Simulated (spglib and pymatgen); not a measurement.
The cell below is in an arbitrary setting: basis, origin, orientation and order of atoms are not standard.

```
MnAu4
1.0
    6.81004    -6.01666     1.64902
  -10.20272     2.52946    -0.36160
   -2.47761    -3.51926    -2.60855
Au Mn
8 2
Cartesian
  1.62599  -4.51794   0.66896
 -4.71418  -5.01284  -0.81612
 -1.06396  -3.39809   0.02794
  0.19091  -5.35663  -1.71679
 -3.67165  -2.33227  -0.59331
  4.23367  -5.58376   1.29021
 -7.40412  -3.89299  -1.45713
 -2.10649  -6.07866  -0.19487
 -6.29405  -1.19716  -1.21861
 -2.43150  -4.22152  -2.34208
```

Find the space group, the conventional cell and the occupied Wyckoff positions.

Tetragonal, point group 4/m, Pearson symbol tI10; the primitive cell holds 5 atoms. Sites, in one of the equivalent choices of origin:

Space group I4/m (No. 87); a = 6.5305 Å, b = 6.5305 Å, c = 4.0021 Å, α = 90.00°, β = 90.00°, γ = 90.00°

```tsv
atom	site	symmetry	x	y	z
Mn	2a	4/m..	0.0000	0.0000	0.0000
Au	8h	m..	0.2046	0.3985	0.0000
```

Coordinates from mp-12565 of the Materials Project (computed, not measured). By spglib and pymatgen, symprec 0.01 Å.
